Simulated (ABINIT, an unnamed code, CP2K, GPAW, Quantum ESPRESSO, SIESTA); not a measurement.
## Code comparison for CdPdF₆ (P1, 8 atoms in the cell)

Self-consistent single point.

```
CdPdF6
1.0
    2.52840     1.45977     4.83510
   -2.52840     1.45977     4.83510
    0.00000    -2.91954     4.83510
Cd Pd F
1 1 6
Direct
  0.50971   0.48185   0.50337
  0.00975   0.00061   0.99132
  0.40041   0.04982   0.78024
  0.59804   0.94909   0.21389
  0.76870   0.40656   0.05933
  0.21785   0.60766   0.95068
  0.05204   0.77936   0.39999
  0.94351   0.22506   0.60118
```

All programs got the same cell, k-point mesh and kind of occupations (some realise fixed ones as a very narrow smearing) (in the unnamed code's words: kpoints.mp_grid.grid = 3 3 3; scf.occupations.method = fixed); potentials, basis and cutoffs are each program's usual ones.

```tsv
code	model	pressure (GPa)	largest force (eV/Å)	gap on the mesh (eV)	cutoff
unnamed code	LDA (PW92), PAW files made with PBE	-7.28	2.745	1.872	default
GPAW	LDA (Perdew-Wang 92), GPAW PAW datasets LDA (gpaw-data 1.0.1)	–	2.625	1.872	900 eV
ABINIT	LDA (PW92), PAW (JTH v2.0 LDA PAW)	-7.81	2.637	1.848	48 Ry
SIESTA	LDA PW92, numerical atomic orbitals DZP, PseudoDojo LDA standard norm-conserving potentials (rewritten from UPF to PSML)	-10.72	2.944	1.758	grid 350 Ry
Quantum ESPRESSO	LDA (PZ), GBRV 1.5 ultrasoft (LDA) pseudopotentials	-5.84	2.870	1.878	40 Ry
CP2K	LDA (Pade form), GPW, DZVP-MOLOPT-SR-GTH basis, GTH-PADE potentials (GTH_POTENTIALS)	-5.63	2.821	1.861	grid 550 Ry
```

Size of the force on each atom (eV/Å): Sizes of forces hide their directions.

```
code                Cd1    Pd2     F3     F4     F5     F6     F7     F8
----------------  -----  -----  -----  -----  -----  -----  -----  -----
unnamed           0.594  2.745  0.293  1.090  1.143  0.692  0.751  0.289
GPAW              0.590  2.625  0.265  1.061  1.104  0.660  0.742  0.287
ABINIT            0.592  2.637  0.199  1.145  1.208  0.604  0.820  0.395
SIESTA            0.653  2.944  0.786  0.695  0.834  1.130  0.367  0.276
Quantum ESPRESSO  0.618  2.870  0.502  0.950  1.022  0.896  0.609  0.128
CP2K              0.680  2.821  0.268  1.067  1.186  0.681  0.655  0.386
```

A dash marks a value that a program does not give, or that is left out as unsure.

Gaps are read on the mesh. Another mesh or the band path gives a smaller gap, so these values are not converged in the mesh.

The spread over the programs that give each value: pressure within 5.09 GPa; largest force within 0.319 eV/Å; gap on the mesh within 0.120 eV.

The starting cell comes from a database of computed structures (which also holds hypothetical and non-ambient phases and stackings), without a prior relaxation at this level. Its atoms were displaced at random from the sites of space group no. 148. On the unnamed code's run: In the base run, with a pressure of about -7 GPa the cell is away from its equilibrium volume at this level. In the base run, forces exceed 1 eV/Å. Another mesh or the band path of this cell gives a smaller gap, so this value is not converged in the mesh.

Problem. Why do the programs differ, and what cannot be compared?

Solution. Differences of this kind can come from the potentials, where these differ, and from what each basis and cutoff leave unconverged. The valence holds different numbers of electrons (unnamed code 80, GPAW 70, ABINIT 72, SIESTA 80, Quantum ESPRESSO 70, CP2K 72). The zero of total energies and Fermi levels follows the potentials and each program's conventions, so they are not compared here. SIESTA and CP2K use small atom-centred bases, whose incompleteness enters pressures, forces and empty levels differently from a plane-wave cutoff. The unnamed code's pressure is given at a fixed set of plane waves, as the other plane-wave codes print theirs; with its correction for the finite basis it is -6.65 GPa (the shift of 0.63 GPa shows how far the cutoff is from converged). The pressure of GPAW is left out: its cutoff lies under the one at which its stress was checked. The same LDA comes in different parametrisations, which differ slightly. In the pressure, SIESTA (by 3.45), Quantum ESPRESSO (by 1.43) and CP2K (by 1.65) lie more than 1 GPa from the median of the plane-wave programs. In the force vectors, ABINIT (by 0.119), SIESTA (by 0.622), Quantum ESPRESSO (by 0.294) and CP2K (by 0.195) lie more than 0.08 eV/Å from the median of the plane-wave programs.

Left out of this page: FLEUR (unsound by tests on forces, stress, charge or solver warnings).

Keys are those of the unnamed code.
